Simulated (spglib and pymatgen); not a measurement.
This cell was written in a non-standard basis with a shifted origin.

```
TiNiP
1.0
   -6.60438    -2.02788     1.21030
   -1.57546    -2.35832    -2.13525
    0.72676    -7.48836     1.83208
Ni P Ti
4 4 4
Cartesian
 -2.61026  -2.36097  -0.96976
 -5.25664  -7.77071   1.05536
 -3.28635  -6.03685   0.63781
 -6.65950  -3.95823   0.83085
 -3.22612  -8.19937   0.03063
 -5.31687  -5.60819   1.66255
 -5.15495  -9.33913   2.71261
 -3.38805  -4.46843  -1.01944
 -1.10741  -4.39382   0.16662
 -0.83120  -7.38586   0.31625
 -3.96702  -3.45950   1.24461
 -4.57597 -10.34805   0.44856
```

Problem. Reduce this cell to its standard setting and name the space group.

Solution. Orthorhombic, point group mmm, Pearson symbol oP12; the primitive cell holds 12 atoms. Sites, in one of the equivalent choices of origin:

Space group Pnma (No. 62); a = 6.0491 Å, b = 3.5501 Å, c = 6.8817 Å, α = 90.00°, β = 90.00°, γ = 90.00°

| atom | site | symmetry | x | y | z |
|---|---|---|---|---|---|
| Ti | 4c | .m. | 0.0257 | 0.2500 | 0.8250 |
| Ni | 4c | .m. | 0.1467 | 0.2500 | 0.4365 |
| P | 4c | .m. | 0.2700 | 0.2500 | 0.1228 |

Structure: Materials Project mp-1102188, relaxed with DFT. Analysis: spglib and pymatgen, 0.01 Å.
